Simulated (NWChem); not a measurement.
|  | SMILES | formula | geometry optimised at |
|---|---|---|---|
| A | [GeH2]([OH])[OH] | GeH4O2 | B3LYP/6-31G* (spherical d) |
| B | Fc1cccs1 | C4H3FS | B3LYP/6-31G* (spherical d) |
| C | Cl[Si@H]1CO[SiH2]1 | CH5ClOSi2 | PBE-D3(BJ)/def2-SVP |
| D | [Ga]([OH])([PH2])[OH] | GaPH4O2 | PBE0/def2-SVP |

Rank by dipole moment, lowest first, as NWChem gives it at RPBE/6-31G*. Flexible species stand in one conformer each, which need not be the lowest.

A (0.23 D), C (0.83 D), B (1.26 D), D (1.93 D)
